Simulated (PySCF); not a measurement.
Gas-phase reaction: 6 Ga(CH₃)₃ ⇌ 3 Ga₂H₆ + C₆H₆ + 3 C₄H₁₀ (isobutane)

Method: PySCF energies plus ideal-gas RRHO corrections (1 bar). † marks an energy on the PBE0/def2-TZVP geometry and frequencies. CCSD(T) freezes the core. All species are closed-shell singlets. B3LYP is the form with VWN-RPA correlation. Ga: all electrons, no relativistic terms. Methyl groups turn as free rotors in Ga(CH₃)₃. Ga₂H₆: computed as isolated molecules; such fragments, hydroxides, amides, oligomers or adducts are transient or little studied in the gas. CCSD(T) isn't extrapolated to the basis-set limit. The harmonic model lacks anharmonicity and excited electronic states, which grow with temperature; levels with a mode under 35 cm⁻¹ are left out. Internal rotation in C₄H₁₀ (isobutane) is treated as a harmonic vibration of one conformer, which makes the entropy rough.

ΔH° and ΔS° at 298 K: B3LYP/def2-TZVP† 289 kJ, -100 J/K; BLYP/def2-TZVP† 300 kJ, -100 J/K; CCSD(T)/def2-SVP† 135 kJ, -100 J/K; HF/def2-TZVP† 232 kJ, -100 J/K; PBE/def2-TZVP† 281 kJ, -100 J/K; PBE0/def2-SVP† 197 kJ, -100 J/K.

With the heat capacities included, give log10 K (1 bar) at 800, 1000, 1400, 1800, 2500 K from B3LYP/def2-TZVP†, BLYP/def2-TZVP†, CCSD(T)/def2-SVP†, HF/def2-TZVP†, PBE/def2-TZVP†, PBE0/def2-SVP†.


```
T (K)  B3LYP/def2-TZVP†  BLYP/def2-TZVP†  CCSD(T)/def2-SVP†  HF/def2-TZVP†  PBE/def2-TZVP†  PBE0/def2-SVP†
-----  ----------------  ---------------  -----------------  -------------  --------------  --------------
800               -24.2            -25.0              -14.2          -20.5           -23.8           -18.3
1000              -20.3            -20.9              -12.2          -17.3           -19.9           -15.5
1400              -15.4            -15.8               -9.7          -13.3           -15.1           -12.0
1800              -12.4            -12.7               -7.9          -10.7           -12.2            -9.7
2500               -9.1             -9.3               -5.9           -7.9            -9.0            -7.2
```
